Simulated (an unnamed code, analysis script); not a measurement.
Records of electronic-structure calculations.

**BaCo2As2: energy against the total moment**

It takes space group I4/mmm (No. 139, tetragonal). The conventional cell has a = 4.002 Å, b = 4.002 Å, c = 12.391 Å, α = 90.00°, β = 90.00°, γ = 90.00°. Ba has 8 As at 3.43 Å and 8 Co at 3.69 Å nearest. Nearest to Co lie 4 As at 2.31 Å and 4 Co at 2.83 Å and 4 Ba at 3.69 Å. As has 4 Co at 2.31 Å and 4 Ba at 3.43 Å nearest. Farther neighbours are not listed.

```yaml
method: PBE, PAW set soft_2; collinear runs at fixed total moment and in a field on the spins (and 5 further levels or steps)
program: the unnamed code and analysis script 1
settings_of_one_run: cutoff 420 eV, 13×13×13 k-mesh, Fermi-Dirac occupations, smearing width 0.05 eV
state_of_the_free_run: ferromagnetic
net_moment_of_the_free_run: 1.10 μB
lowest_of_the_fixed_moments_tried: M = 1 μB, -59.2 meV
dm_db_between_0_and_300_t: 0.235 μB a cell per 1000 T
```

At this level the system is magnetic: the free run keeps 0.539 μB on the largest site. No other order was typed. Semilocal functionals tend to overstate moments this weak, since they lack spin fluctuations. Among the fixed moments, E(M) falls 59.2 meV below the state without spin and is lowest near 1 μB on this grid.

Measured cost of this study's runs, whether or not they are used above (unnamed code, BaCo2As2, 5 atoms, cutoff 420 eV), on shared hosts:

| run | level | k-mesh | hardware | runs | wall time |
| --- | --- | --- | --- | --- | --- |
| SCF | PBE, spin-polarised | 13×13×13 | 2 threads of Arm Neoverse V1 | 1 | 1.8 min |
| SCF | PBE, spin-polarised | 12×12×12 | 1 thread of Arm Neoverse V1 | 1 | 3.6 min |
| SCF, from a saved state | PBE, spin-polarised | 14×14×14 | 2 threads of Arm Neoverse V1 | 1 | 80 s |
| SCF | PBE | 13×13×13 | 1 thread of Arm Neoverse V1 | 2 | 53 to 60 s each |
| SCF | PBE, spin-polarised | 13×13×13 | 1 thread of Arm Neoverse V1 | 13 | 3 to 3.6 min each |

Each time is that of one step. Some steps read the files of earlier runs, which need not all be listed here.

[Logs and program files are shortened in this print: banners, set-up blocks, solver, clock and traceback lines can be left out without a mark of their own.]

[Logs are printed without paths, hosts, clocks, repeated set-up lines and the standing remarks that a program may print on its own settings, such as how far it seeks lower states.]

[Hosts, paths, dates, database ids (printed as entryN), source tags and the programs' standing remarks are cut or masked in the printed files.]
